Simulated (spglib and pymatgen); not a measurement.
**GaH3NF3: one structure**

An unreduced description of a crystal follows.

```xyz
16
Lattice="-5.5844 -2.7601 4.8244 -5.5844 -2.7601 -4.8244 0.0000 -2.7601 4.8244" Properties=species:S:1:pos:R:3 pbc="T T T"
F     -5.9878    -5.2233     4.8598
F    -10.0414    -6.6034     3.1449
F     -5.9878    -5.2233     0.0355
F     -8.7800    -5.2233     0.2576
F     -7.5186    -3.8433     3.1449
F     -3.1957    -2.4633     0.2576
Ga    -1.8002    -1.0832     0.1887
Ga    -4.5911    -3.8433     0.1887
H     -2.0140    -1.9219     2.5698
H     -4.3773    -4.6820     2.5698
H     -4.3773    -3.0046     2.5698
H     -7.5984    -5.7647     2.5698
H     -5.7944    -3.8433     2.4667
H     -6.1813    -3.8433    -2.3577
N     -7.1720    -3.8433    -2.6636
N     -4.8037    -3.8433     2.1608
```

Task: Determine the space group and list the independent atoms.

Result: Orthorhombic, point group mm2, Pearson symbol oS32; the primitive cell holds 16 atoms. Sites, in one of the equivalent choices of origin:

Space group Aem2 (No. 39); a = 5.584 Å, b = 5.520 Å, c = 9.649 Å, α = β = γ = 90.00°

| atom | site | symmetry | x | y | z |
|---|---|---|---|---|---|
| Ga | 4c | .m. | 0.2501 | 0.2500 | 0.3912 |
| H | 4c | .m. | 0.0346 | 0.2500 | 0.6273 |
| H | 8d | 1 | 0.7116 | 0.0981 | 0.1380 |
| N | 4c | .m. | 0.2120 | 0.2500 | 0.5956 |
| F | 4b | ..2 | 0.5000 | 0.5000 | 0.3984 |
| F | 4a | ..2 | 0.0000 | 0.0000 | 0.3754 |
| F | 4c | .m. | 0.2741 | 0.2500 | 0.1976 |

Coordinates from mp-643759 of the Materials Project (computed, not measured). Worked out with spglib and pymatgen to 0.01 Å.
